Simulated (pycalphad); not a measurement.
CALPHAD calculation (pycalphad, COST 507 light-alloy database (1999)), 1 atm. No gas phase is included, though pure Mg would boil below 1377 °C. The data set is of 1999 and partly superseded. Kinetics are ignored, which matters at the lower temperatures.

# Mg-0.26Al-3.72Mn (at.%): equilibrium cooling sequence

```csv
T (°C),phases above,phases below
1027.9,liquid,β-Mn + liquid
650.5,β-Mn + liquid,β-Mn + hcp
525.2,β-Mn + hcp,α-Mn + β-Mn + hcp
406.7,α-Mn + β-Mn + hcp,α-Mn + hcp
```

Changes were sought between steps of 40 K, so a narrower field can be missed.
